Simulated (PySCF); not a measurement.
CCl₂F₂, SMILES C(Cl)(Cl)(F)F (connectivity only; charge and spin as stated), charge +1, multiplicity 2. Atoms are numbered in the order given.

```xyz
5

F      0.0000     1.0731    -1.2319
C      0.0000     0.0000    -0.5276
F      0.0000    -1.0731    -1.2319
Cl    -1.3162     0.0000     0.7453
Cl     1.3162     0.0000     0.7453
```
Charge +1, spin multiplicity 2.

Geometry optimised at B3LYP-D3(BJ)/def2-SVP. The spin state was assumed, not searched.

These are PySCF with B3LYP/pcH-1 values and carry that method's errors.

Unrestricted Kohn–Sham, ⟨S²⟩ = 0.754. Hyperfine tensors hold the contact and dipolar terms, without spin-orbit corrections.

Computed hyperfine couplings:
```json
[
 {"nucleus": "19F no. 1", "A(iso) (MHz)": "-14.4", "A(iso) (G)": "-5.1", "dipolar principal values (MHz)": "-5.4, -0.6, 5.9"},
 {"nucleus": "13C no. 2", "A(iso) (MHz)": "-17.6", "A(iso) (G)": "-6.3", "dipolar principal values (MHz)": "-1.6, 0.1, 1.5"},
 {"nucleus": "19F no. 3", "A(iso) (MHz)": "-14.4", "A(iso) (G)": "-5.1", "dipolar principal values (MHz)": "-5.4, -0.6, 5.9"},
 {"nucleus": "35Cl no. 4", "A(iso) (MHz)": "20.9", "A(iso) (G)": "7.5", "dipolar principal values (MHz)": "-101.1, -99.6, 200.8"},
 {"nucleus": "35Cl no. 5", "A(iso) (MHz)": "20.9", "A(iso) (G)": "7.5", "dipolar principal values (MHz)": "-101.1, -99.6, 200.8"}
]
```

Question: And the g tensor (effective nuclear charges for spin-orbit coupling, GIAO)? (An estimate is asked for; the answer gives what the named calculation found.)

Answer: principal values 2.0043, 2.0563, 2.0591; isotropic 2.0399.
